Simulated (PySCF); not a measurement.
SMILES CC[O][V](=[O])([O]CC)[O]CC at its GFN2-xTB optimised geometry (Å):

```
26

V     -0.6518    -0.1387     0.0000
O     -1.1479    -0.8704    -1.2373
O      0.9941    -0.1387     0.0000
C      2.1458    -0.5136    -0.6561
C      1.8999    -0.6403    -2.1601
H      2.9325     0.2355    -0.4583
H      2.4839    -1.4853    -0.2522
H      1.6552     0.3374    -2.5747
H      2.7795    -1.0381    -2.6595
H      1.0503    -1.3074    -2.3168
O     -1.2028    -0.8971     1.3482
C     -1.7569    -2.0502     1.8537
C     -1.3292    -3.2582     1.0176
H     -1.4336    -2.1767     2.9018
H     -2.8574    -1.9576     1.8365
H     -0.2456    -3.3714     1.0723
H     -1.8086    -4.1648     1.3784
H     -1.6115    -3.0781    -0.0217
O     -1.2214     1.4034     0.0000
C     -1.8377     2.3812    -0.7468
C     -1.4153     2.2783    -2.2139
H     -2.9325     2.2561    -0.6669
H     -1.5686     3.3714    -0.3394
H     -1.6145     1.2615    -2.5590
H     -1.9663     2.9902    -2.8232
H     -0.3467     2.4775    -2.2992
```

Computed with PySCF with B3LYP/def2-SVP. Cells within 0.4 Å of a nucleus heavier than hydrogen are left out (blank, or x).

Map of the log10 of the electron density (e/bohr³), floored at −4 on the plane z = 0.0 Å:

```
|00000000000000000000000000000|
|00000000000000000000000000000|
|00000000122210000000000000000|
|00000001344431000000000000000|
|00000013456542100000000000000|
|00001234567653100000000000000|
|00002345677753100000000000000|
|00013456677654200000000000000|
|00013466777765320000000000000|
|00013456678986531000000000000|
|0001234568xx97543321222100000|
|00001234579x97555543344320000|
|00000123568887667665555431000|
|00000012457899779976676532000|
|000000024579xx98xx87777542000|
|000000024579xx88xx87776531000|
|00000002456798778877776421000|
|00000002356666566667876420000|
|00000002345555444456875420000|
|00000012344444332345665310000|
|00000013456554321234443210000|
|00000023578764321112322100000|
|00000024679765432000110000000|
|00000023577765432000000000000|
|00000013456554321000000000000|
|00000012344433210000000000000|
|00000001233322100000000000000|
|00000000111110000000000000000|
|00000000000000000000000000000|
```
Scale: ten equal steps from -4.00 (start of '0') to -0.101 (end of '9'), in the order '0123456789'; x runs from -5.50 to 5.50, y from -5.50 (bottom) to 5.50 (top).
